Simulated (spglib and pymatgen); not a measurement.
KMoPClO5: tetragonal, a = 6.5538 Å, b = 6.5538 Å, c = 7.4301 Å, α = 90.00°, β = 90.00°, γ = 90.00°.

Task: Compute d for (1 -1 2) and (-1 2 2) and their interplanar angle.

Result: d(1 -1 2) = 2.899 Å, d(-1 2 2) = 2.301 Å, angle between normals 89.0°; both lie in the zone [-6 -4 1].

Task: Compute d for (331) and (321) and their interplanar angle.

Result: d(331) = 1.512 Å, d(321) = 1.766 Å, angle between normals 11.2°; both lie in the zone [1 0 -3].

Task: Give the spacings of the planes (-2 3 1) and (223) and the angle between them.

Result: d(-2 3 1) = 1.766 Å, d(223) = 1.692 Å, angle between normals 72.5°; both lie in the zone [7 8 -10].

Structure: Materials Project mp-554960, relaxed with DFT. By spglib and pymatgen, symprec 0.01 Å.
